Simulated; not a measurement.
## FeNi3: spectral function in the small cell's zone

Wanted: the spectral function A(k,E) of FeNi3 along the parent's path.

Calculated with an electronic-structure code; DFT, PBE, plane-wave PAW, default files, scalar-relativistic.

### Step 1. Set-up

The structure is cubic, space group Pm-3m (No. 221). The conventional cell has a = 3.545 Å, b = 3.545 Å, c = 3.545 Å, α = 90.00°, β = 90.00°, γ = 90.00°. Nearest to Ni lie 8 Ni at 2.51 Å and 4 Fe at 2.51 Å. Nearest to Fe lie 12 Ni at 2.51 Å. Farther neighbours are not listed.

### Step 2. Effective bands

The supercell folds the bands of 4 small cells together. Projecting each state on the small cell's wave vectors undoes that and gives the initial-state part of what angle-resolved photoemission maps, without matrix elements.

File input.yaml:

```yaml
crystal:
  lattice:
    - [3.545, 0.0, 0.0]
    - [0.0, 3.545, 0.0]
    - [0.0, 0.0, 3.545]
  atoms:
    - { symbol: Ni, position: [0.5, 0.5, 0.0], spin: 1.0 }
    - { symbol: Ni, position: [0.5, 0.0, 0.5], spin: 1.0 }
    - { symbol: Ni, position: [0.0, 0.5, 0.5], spin: 1.0 }
    - { symbol: Fe, position: [0.0, 0.0, 0.0], spin: 3.0 }
magnetization:
  spin_polarized: true
kpoints:
  mp_grid: { grid: [10, 10, 10] }
  band_path:
    path:
      - [[0.0, 0.0, 0.0], [0.0, 0.5, 0.0], [0.5, 0.5, 0.0], [0.0, 0.0, 0.0], [0.5, 0.5, 0.5], [0.0, 0.5, 0.0]]
      - [[0.5, 0.5, 0.5], [0.5, 0.5, 0.0]]
    npoints: 8
scf:
  occupations: { method: fermi_dirac, width: 0.05 }
  n_extra_bands: 10
hamiltonian:
  xc: pbe
  pseudopotentials: { kind: paw }
output:
  forces: true
  stress: true
  dos:
    projected: true
    de: 0.05
    e_range: [-30, 12]
    nscf_kmesh: { grid: [14, 14, 14] }
  fatbands: true
  eigenstates:
    kpoints:
      - [0.0, 0.0, 0.0]
      - [0.0, 0.08333333, 0.0]
      - [0.0, 0.16666667, 0.0]
      - [0.0, 0.25, 0.0]
      - [0.0, 0.33333333, 0.0]
      - [0.0, 0.41666667, 0.0]
      # [... 44 more points ...]
      - [0.16666667, 0.0, 0.0]
      - [0.08333333, 0.0, 0.0]
    e_range: [-9.0, 4.0]
    unfold: { supercell_matrix: [[-1, 1, 1], [1, -1, 1], [1, 1, -1]] }
```

Run with:

```
$ dft run input.yaml --threads 2 --pin off --max-ram 6144MiB --backend cpu --events-out ev --progress --plain --runs-dir out
```

Numbers of over 12 decimals in the logs are rounded to 6 here.

Log:

```text
Warning: the band count 45 (scf.n_extra_bands) hosts the net moment |M| = 6.0000 μB (N_el = 70) but caps the reachable moment at 2·n_bands − N_el = 20.0000 μB, below the 46 bands that the automatic rule leaves for it — a moment growing past the seed, or the majority channel's smearing tail, pins there with fewer empty majority states than that count leaves; raise or omit scf.n_extra_bands unless the cap is intended
scf.n_extra_bands = 10 over 35 filled bands (N_el = 70.0): the run solves 45 bands
Engine: dft, aarch64-unknown-linux-gnu
Pseudopotentials: kind: paw
Pseudopotential: Ni, paw, valence charge 18, recommended cutoff 420 eV (normal), Ni.paw
Pseudopotential: Fe, paw, valence charge 16, recommended cutoff 420 eV (normal), Fe.paw
Functional definition: PBE
  parameter kappa = 0.804
  parameter beta = 0.066725
  exchange = pbe_x(kappa = kappa, mu = beta*pi^2/3)
  correlation = pbe_c(beta = beta)
Crystal: 4 atoms, lattice volume = 44.550 Å³
Basis set: ecut = 420 eV, 895 PW (Γ), exchange–correlation on 48×48×48 points (8 copies of the dense FFT grid, shifted against one another)
Bands: 45, of which v1, the nominal top of the filled ones, is band 35 counted from 1 (34 counted from 0)
Symmetry: 48 space group operations
Space group: Pm-3m (ITA 221), of the structure as read, at distance tolerance 3.5e-5 Å
Magnetic group: BNS 221.92 (UNI 1594), of the structure as read, at distance tolerance 3.5e-5 Å
k-points: 56 of 1000
Non-local potential: Ni, projectors of the file, l = 0: 3, l = 1: 2, l = 2: 3, l = 3: 1
Non-local potential: Fe, projectors of the file, l = 0: 3, l = 1: 2, l = 2: 3, l = 3: 1
PAW form: soft (Blöchl's): semilocal exchange-correlation on the pseudo side does not see the compensation charge
PAW one-centre angular grid: Ni, 590 points (default); XC on 64 Gauss nodes
PAW one-centre angular grid: Fe, 590 points (default); XC on 64 Gauss nodes
Initial density: superposition of atomic densities (chi_scale 0.1, normalization cell)
Starting moments: Σ|m| = 6 μB on 4 of 4 sites
Initial wavefunctions: pseudopotential atomic-orbital guess
Functional: x = pbe(κ = 0.804, μ = 0.219515), c = pbe(β = 0.066725)
SCF iter   1: F=—  HF=-21997.664505 eV  |F-HF|=—  |Δ(HF+E_count)|=         —  Δρ=6.64e-2 (↑3.20e-2 ↓6.64e-2)  dr2=2.61e0  dr2_m=1.65e-1  M=5.506 μB ∫|m|=5.764 μB  β_m=0.30  ethr=3.10e-3  ⟨swp⟩=5.6  Hψ=16125  notcnv=0  defer=31
Mixer restart at iter 1: flushing history
preconditioner: auto → Kerker (q_TF=auto, 2.942 Å⁻¹)  [metal: Δε(μ)=0.005 eV  Ē_g=8.214 eV  σ=0.050 eV  W_gap=0.03  n_scr=18 (ndim 8)  ℏωp=34.3 eV  f_vac=0.000  D(μ)=2.38/eV (n_scr^D=26)]
spin=Collinear: Kerker preconditioning applied to the charge; magnetization (m = ρ↑ − ρ↓) channel mixes plain (no charge-response kernel on spin).
SCF iter   2: F=—  HF=-21997.130161 eV  |F-HF|=—  |Δ(HF+E_count)|=   5.34e-1  Δρ=3.64e-2 (↑1.25e-2 ↓3.64e-2)  dr2=4.34e-1  dr2_m=1.65e-1  M=5.339 μB ∫|m|=5.656 μB  β_m=0.33  ethr=3.10e-3  ⟨swp⟩=2.5  Hψ=8293  notcnv=0  defer=208
SCF iter   3: F=—  HF=-21998.212161 eV  |F-HF|=—  |Δ(HF+E_count)|=    1.08e0  Δρ=2.75e-2 (↑1.35e-2 ↓2.75e-2)  dr2=2.00e-1  dr2_m=1.23e-1  M=5.205 μB ∫|m|=5.577 μB  β_m=0.59  ethr=6.20e-4  ⟨swp⟩=2.4  Hψ=6681  notcnv=0  defer=211
SCF iter   4: F=—  HF=-21999.749422 eV  |F-HF|=—  |Δ(HF+E_count)|=    1.54e0  Δρ=3.49e-2 (↑1.05e-2 ↓3.49e-2)  dr2=5.93e-1  dr2_m=7.84e-2  M=4.902 μB ∫|m|=5.357 μB  β_m=0.70  ethr=2.86e-4  ⟨swp⟩=2.6  Hψ=8841  notcnv=0  defer=214
SCF iter   5: F=—  HF=-22000.032055 eV  |F-HF|=—  |Δ(HF+E_count)|=   2.83e-1  Δρ=1.10e-2 (↑1.01e-2 ↓1.10e-2)  dr2=1.19e-1  dr2_m=2.38e-3  M=4.810 μB ∫|m|=5.299 μB  β_m=0.65  ethr=2.86e-4  ⟨swp⟩=3.0  Hψ=9223  notcnv=0  defer=218
SCF iter   6: F=—  HF=-22000.007594 eV  |F-HF|=—  |Δ(HF+E_count)|=   2.45e-2  Δρ=2.42e-3 (↑1.87e-3 ↓2.42e-3)  dr2=6.04e-3  dr2_m=3.72e-4  M=4.824 μB ∫|m|=5.306 μB  β_m=0.82  ethr=1.70e-4  ⟨swp⟩=2.5  Hψ=8799  notcnv=0  defer=225
SCF iter   7: F=—  HF=-22000.019738 eV  |F-HF|=—  |Δ(HF+E_count)|=   1.21e-2  Δρ=1.74e-3 (↑4.95e-4 ↓1.74e-3)  dr2=1.44e-3  dr2_m=3.42e-4  M=4.809 μB ∫|m|=5.301 μB  β_m=0.77  ethr=8.63e-6  ⟨swp⟩=2.0  Hψ=8825  notcnv=0  defer=225
SCF iter   8: F=—  HF=-22000.019365 eV  |F-HF|=—  |Δ(HF+E_count)|=   3.73e-4  Δρ=1.19e-3 (↑5.35e-4 ↓1.19e-3)  dr2=7.51e-4  dr2_m=6.55e-5  M=4.810 μB ∫|m|=5.303 μB  β_m=0.89  ethr=2.05e-6  ⟨swp⟩=2.2  Hψ=7164  notcnv=0  defer=225
SCF iter   9: F=—  HF=-22000.019857 eV  |F-HF|=—  |Δ(HF+E_count)|=   4.92e-4  Δρ=2.71e-4 (↑7.76e-5 ↓2.71e-4)  dr2=3.00e-5  dr2_m=5.97e-6  M=4.804 μB ∫|m|=5.299 μB  β_m=0.94  ethr=1.07e-6  ⟨swp⟩=2.0  Hψ=7073  notcnv=0  defer=225
SCF iter  10: F=—  HF=-22000.019863 eV  |F-HF|=—  |Δ(HF+E_count)|=   5.81e-6  Δρ=6.99e-5 (↑6.17e-5 ↓6.99e-5)  dr2=3.92e-6  dr2_m=8.83e-8  M=4.805 μB ∫|m|=5.299 μB  β_m=0.97  ethr=4.28e-8  ⟨swp⟩=2.2  Hψ=7200  notcnv=0  defer=225
SCF iter  11: F=—  HF=-22000.019863 eV  |F-HF|=—  |Δ(HF+E_count)|=   5.04e-8  Δρ=2.36e-5 (↑8.02e-6 ↓2.36e-5)  dr2=5.04e-7  dr2_m=3.59e-8  M=4.805 μB ∫|m|=5.299 μB  β_m=0.97  ethr=5.60e-9  ⟨swp⟩=2.1  Hψ=6980  notcnv=0  defer=225
SCF iter  12: F=—  HF=-22000.019863 eV  |F-HF|=—  |Δ(HF+E_count)|=   1.73e-8  Δρ=1.94e-5 (↑4.30e-6 ↓1.94e-5)  dr2=1.64e-7  dr2_m=2.92e-8  M=4.805 μB ∫|m|=5.299 μB  β_m=0.92  ethr=7.19e-10  ⟨swp⟩=1.9  Hψ=6698  notcnv=0  defer=225
SCF iter  13: F=—  HF=-22000.019863 eV  |F-HF|=—  |Δ(HF+E_count)|=   6.73e-9  Δρ=3.71e-6 (↑1.12e-6 ↓3.71e-6)  dr2=4.80e-9  dr2_m=2.11e-9  M=4.805 μB ∫|m|=5.299 μB  β_m=0.96  ethr=2.34e-10  ⟨swp⟩=2.0  Hψ=6344  notcnv=0  defer=225
SCF iter  14: F=-22000.019863 eV  HF=-22000.019863 eV  |F-HF|=3.58e-9  |Δ(HF+E_count)|=  1.60e-10  Δρ=2.12e-6 (↑8.44e-7 ↓2.12e-6)  dr2=3.84e-9  dr2_m=1.74e-10  M=4.805 μB ∫|m|=5.299 μB  ethr=6.85e-12  ⟨swp⟩=7.3  Hψ=17311  notcnv=0
SCF 1 converged in 14 iterations: F = -22000.019863 eV  dr2 = 3.84e-9
  greatest PAW one-centre occupation: 1.002 electrons in one spin orbital (limit 2), on the Fe atom at site 3 (counted from 0), in its partial waves of l = 1
NSCF: frozen V_eff on 50 k-points
NSCF: frozen V_eff on 120 k-points
[...]
SCF converged after 14 iterations
Magnetization: 4.8047 μB (37.4024 up, 32.5976 down)
Absolute magnetization: 5.3021 μB (∫|ρ↑−ρ↓|, with the PAW one-centre terms)
Spin contamination: 0.1045 ħ² per cell (⟨S²⟩ above its minimum at these occupations)
Per-site moments (μB) at R_I (Å): [(0.682529, 1.034011), (0.682529, 1.034011), (0.682529, 1.034011), (2.910738, 1.034011)]
Free energy (F): -22000.019863 eV
Harris-Foulkes:  -22000.019863 eV  (|F-HF|=3.58e-9)
Internal energy: -21999.994272 eV  (E = F + TS)
E sigma→0 (E₀):  -22000.007068 eV
Entropy (-TS):   -0.025591 eV (-6.398 meV/atom)
Fermi energy:    18.272333 eV
--- Per-component energies (eV) ---
  E_band       = -1082.301927
  E_kinetic    = 1194.101215
  E_local      = -12495.236217  (includes V_loc(G=0)·N_el)
  E_nonlocal   = 2126.141833
  E_hartree    = 5223.134376
  E_xc         = -371.879378
  E_vxc        = -479.288895  (∫ρ·V_xc dr)
  E_paw        = -6255.611875  (= ΣΔE_a)
  E_vpaw       = -1874.292907  (= ΣTr[D̂ρ^β])
  E_aug_tail   = 0.001719  (compensation charges beyond the density's cutoff)
  E_ewald      = -11420.645946
  E_smearing   = -0.025591  (= −TS)
  E_closure    = -0.000000  (closes the sum)
  Σ components = -22000.019863   (vs F -22000.019863, Δ=0.00e0)
--- Forces (eV/Å), atoms counted from 1 ---
  atom   1  Ni     0.00000000     0.00000000     0.00000000
  atom   2  Ni    -0.00000000    -0.00000000     0.00000000
  atom   3  Ni     0.00000000    -0.00000000     0.00000000
  atom   4  Fe    -0.00000000    -0.00000000     0.00000000
  max |Σ_I F_I| component: 5.57e-29 eV/Å
--- Stress (GPa, compression-positive) ---
       -0.215031      -0.000000       0.000000
        0.000000      -0.215031       0.000000
        0.000000       0.000000      -0.215031
  P = ⅓ Tr σ = -0.2150 GPa (-2.150 kbar)
--- Band table (eV; the first three rows and the last of 112) ---
  k-point 0 ↑: bands = [... 31 lower, 17.5542, 17.5542, 17.5542, 17.6247, 17.6247, 17.6247, 20.4179, 20.4179, ... 6 higher]
  k-point 1 ↑: bands = [... 31 lower, 17.3837, 17.4180, 17.5303, 17.5303, 17.5542, 17.6248, 19.7621, 20.8210, ... 6 higher]
  k-point 2 ↑: bands = [... 31 lower, 17.2422, 17.3416, 17.3416, 17.3680, 17.5543, 17.6251, 18.4265, 21.7528, ... 6 higher]
  k-point 55 ↓: bands = [... 31 lower, 17.7057, 18.3401, 18.3401, 18.3401, 19.0742, 19.0742, 19.0742, 19.4181, ... 6 higher]
```

Wall time 33 s (2 threads of Arm Neoverse V1, shared host); peak memory 0.52 GiB.

This step gave:

```yaml
free_energy: -22000.0199 eV
energy_at_zero_smearing: -22000.0071 eV
smearing_term_ts: 0.02559 eV
fermi_energy: 18.27 eV
magnetization: 4.805 μB
absolute_magnetization: 5.302 μB
site_moments: 0.6825, 0.6825, 0.6825, 2.911 μB
symmetry_operations: 48
pressure: -0.2150 GPa
zero_of_energy: Fermi level
share_of_occupied_states_in_no_projected_shell: 0.0239 of the occupied states in the window
dos_at_the_fermi_level: 3.433 states/eV/cell
```

A(k,E), total, spin up over k along the path and E. Zero: Fermi level.

Ten even steps from '_' (0.01 eV⁻¹) to '@' (3.78 eV⁻¹), each cell a mean:
```
______________________..______________________..____________
__________::________________________________________________
________________________..__________________..______________
__________......________::__________________..__________....
______..--%%@@##--::____..::____________..++**::::------++@@
....::--%%**::++====--..__::::......::--****--::::::..::++--
**++==##**..__..::::--====::==++****++==::::......----::::__
::==##**..______::::..::==++++--::::----::....==--..__....__
%%%%++::________..--::..--++##%%%%%%%%%%%%++====::....::____
++==--..__________..--====::==++++++==----::----------..____
____::::____________::----::..________........::--++==..____
______::::______::==++--....____________________--======____
________::==--====--..::..____________________..::::::--==--
__________::--::::..__....________________....::____....::--
________::--::::________::________________--::..________..::
______....______________________________::__________________
______..__________________..____________..__________________
______..__________________::__________..____________________
____..________________________________..____________________
____..______________________..______....____________________
____..______________________::______..______________________
__::__________________________::____..______________________
```
Columns: k along the path (Å⁻¹) from 0 to 7.95 (not evenly spaced); rows upwards: E (eV) from -8.70 to 1.31.

A(k,E), total, spin dn over k along the path and E. Zero: Fermi level.

Ten even steps from '_' (0.00 eV⁻¹) to '@' (3.95 eV⁻¹), each cell a mean:
```
....____..--++--..______::______....______..--........::::==
__....::--##::::::--::....--::..__......::--::::::::..::::::
____..::++------....::::......______..--==--::......::::::==
::..::==----..--::....______....::......____........__..--..
++++----::..__..::::::..::::--++++++++--..::--........::::__
::--##++--______::::::--==****--::::==++==--::--::........__
@@%%--::________..::....--====%%@@@@##++****++==::____::____
..::--..__________..::----::--::....------::::----::::..____
____..::____________::==--::__________..______..--==++..____
______..::______::--++..________________________--==::--..__
________..------====::..________________________::::--------
__________..::::::____..______________________::______..--::
________..----::______....________________..--..________..--
________::______________..________________::________________
________..______________..______________..__________________
__________________________..________________________________
______..________________________________..__________________
__________________________..__________..____________________
____..______________________..________..____________________
____..______________________..______....____________________
____..______________________..______..______________________
__::__________________________::____..______________________
```
Columns: k along the path (Å⁻¹) from 0 to 7.95 (not evenly spaced); rows upwards: E (eV) from -8.70 to 1.31.

The electronic bands at the labelled points (eV, zero at the Fermi level; # counts the bands kept):

```tsv
point	up #21	up #22	up #23	up #24	down #13	down #14	down #15	down #17
Γ	-0.64	2.15	2.15	2.15	0.00	0.29	0.29	1.02
halfway	-0.64	-0.51	4.05	4.05	-0.88	-0.54	-0.29	0.29
X	-0.71	-0.64	7.41	7.41	-0.96	-0.96	-0.87	-0.12
halfway	-0.72	-0.68	3.64	3.64	-0.94	-0.92	-0.85	-0.39
M	0.70	0.70	0.75	0.77	-1.23	-1.23	-1.21	-0.66
halfway	-0.93	1.19	1.28	5.45	-1.22	-0.93	-0.50	-0.06
Γ	-0.64	2.15	2.15	2.15	0.00	0.29	0.29	1.02
halfway	-0.76	1.95	1.95	2.08	-1.27	-0.99	-0.85	0.13
R	-0.60	-0.60	-0.60	-0.48	-0.60	-0.56	-0.56	0.07
halfway	-0.83	-0.79	3.06	3.11	-1.30	-1.23	-1.22	-0.02
X	-0.71	-0.64	7.41	7.41	-0.96	-0.96	-0.87	-0.12
jump to R	-0.60	-0.60	-0.60	-0.48	-0.60	-0.56	-0.56	0.07
halfway	0.46	0.46	0.46	0.52	-1.48	-1.42	-1.42	-0.20
M	0.70	0.70	0.75	0.77	-1.23	-1.23	-1.21	-0.66
```

Of the projections kept (Ni s, Ni d, Fe s, Fe d, not projected), the largest for each band there; the rest of the weight can lie on other orbitals:

```tsv
point	up #21	up #22	up #23	up #24	down #13	down #14	down #15	down #17
Γ	Ni d 1.00	not projected 1.00	not projected 1.00	not projected 1.00	Ni d 1.00	Ni d 1.00	Ni d 1.00	Fe d 0.63
X	Ni d 0.61	Ni d 1.00	not projected 0.96	not projected 0.96	Ni d 0.99	Ni d 0.99	Ni d 0.98	Fe d 0.69
M	Ni d 0.57	Ni d 0.57	Fe s 0.44	Ni s 0.45	Ni d 1.00	Ni d 1.00	Ni d 1.00	Ni d 1.00
Γ	Ni d 1.00	not projected 1.00	not projected 1.00	not projected 1.00	Ni d 1.00	Ni d 1.00	Ni d 1.00	Fe d 0.63
R	not projected 1.00	not projected 1.00	not projected 1.00	not projected 1.00	not projected 1.00	not projected 1.00	not projected 1.00	Ni d 1.00
X	Ni d 0.61	Ni d 1.00	not projected 0.96	not projected 0.96	Ni d 0.99	Ni d 0.99	Ni d 0.98	Fe d 0.69
```

Peaks of A(k,E) at the labelled points: for each region the eleven nearest the zero at most, each over 6 % of that point's highest, and the highest may be left out; weight and spread sum the levels within three half widths or 0.3 eV, so near peaks share levels. Peaks of the spectral function, the first 40 of 52 rows:

```tsv
point	weight on	E (eV)	A (1/eV)	weight near the peak	rms spread of levels (eV)
Γ	total	-2.72	6.423	2.928	0
Γ	total	-1.64	9.649	4.675	0.034
Γ	total	-0.58	3.816	1.833	0.078
Γ	total	1.02	0.874	0.473	0.116
X	total	-5.34	1.592	0.662	0
X	total	-4.6	3.183	2.314	0.158
X	total	-4.32	2.801	2.314	0.158
X	total	-3.6	2.298	0.996	0
X	total	-1.62	0.455	0.108	0.034
X	total	-0.7	5.321	3.056	0.084
X	total	0.28	2.542	1.333	0.126
X	total	1.26	2.549	1.509	0.126
U	total	-4.78	1.114	0.408	0.002
U	total	-4.14	3.316	1.563	0.044
U	total	-3.5	2.713	2.01	0.167
U	total	-3.2	2.736	2.01	0.167
U	total	-2.34	2.418	1.225	0.131
U	total	-1.38	4.056	2.051	0.139
U	total	-0.94	2.964	2.556	0.309
U	total	-0.52	1.569	1.544	0.197
U	total	-0.08	1.022	0.82	0.216
U	total	0.78	1.797	1.008	0.09
K	total	-4.78	1.114	0.408	0.002
K	total	-4.14	3.316	1.563	0.044
K	total	-3.5	2.713	2.01	0.167
K	total	-3.2	2.736	2.01	0.167
K	total	-2.34	2.418	1.225	0.131
K	total	-1.38	4.056	2.051	0.139
K	total	-0.94	2.964	2.556	0.309
K	total	-0.52	1.569	1.544	0.197
K	total	-0.08	1.022	0.82	0.216
K	total	0.78	1.797	1.008	0.09
L	total	-4.88	1.011	1.75	0.373
L	total	-4.48	2.111	1.25	0.173
L	total	-3.2	1.408	0.5	0
L	total	-2.66	3.06	1.5	0.056
L	total	-1.74	2.894	2	0.178
L	total	-1.44	2.07	2	0.178
L	total	-0.82	5.221	4	0.148
L	total	-0.6	5.306	4	0.148
```

(Part 1 of 2 ends here.)

[Logs are printed without paths, hosts, clocks, repeated set-up lines and the standing remarks that a program may print on its own settings, such as how far it seeks lower states.]

[Hosts, paths, dates, database ids (printed as entryN), source tags and the programs' standing remarks are cut or masked in the printed files.]

[Maps of the electrostatic potential energy from the program leave out the sawtooth potential of an applied field or a dipole correction, so their vacuum need not be flat; work functions include it.]
